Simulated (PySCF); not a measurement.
Gas-phase reaction: TaOCl3 + 2 Cl → TaCl5 + O

Method: PySCF energies (xtb for GFN2) plus ideal-gas RRHO corrections (1 bar). † marks an energy on the PBE0/def2-TZVP geometry and frequencies; other levels use their own. CCSD(T) freezes the core. Open shells (unrestricted): Cl (multiplicity 2, electronic degeneracy 6), O (multiplicity 3, electronic degeneracy 9); the rest are closed-shell singlets. GFN2 has no spin-polarisation term. Spin-orbit splitting is ignored; it lowers the true energy and changes the entropy of Cl, O. B3LYP is the form with VWN-RPA correlation. Ta: scalar-relativistic def2 core potential, no spin-orbit coupling. CCSD(T) isn't extrapolated to the basis-set limit. The harmonic model lacks anharmonicity and excited electronic states, which grow with temperature; levels with a mode under 35 cm⁻¹ are left out. Soft modes under 120 cm⁻¹ make the harmonic entropy rough for TaOCl3, TaCl5.

| level | ΔE electronic, kJ | ΔH°(298 K), kJ | ΔS°(298 K), J/K | ΔG°(1200 K), kJ |
|---|---|---|---|---|
| B3LYP/def2-TZVP† | 33 | 32 | -130 | 183 |
| CCSD(T)/def2-SVP† | 30 | 29 | -130 | 180 |
| GFN2-xTB | 150 | 149 | -124 | 292 |
| M06-2X/def2-TZVP† | 3 | 2 | -130 | 153 |
| PBE/def2-TZVP† | 21 | 20 | -130 | 171 |
| PBE0/def2-QZVP† | -3 | -5 | -130 | 146 |
| PBE0/def2-TZVP | -5 | -6 | -130 | 145 |
| ωB97X-V/def2-TZVP† | 10 | 8 | -130 | 159 |
ΔH° is lowest at PBE0/def2-TZVP and highest at GFN2-xTB. No reference value is set beside these.
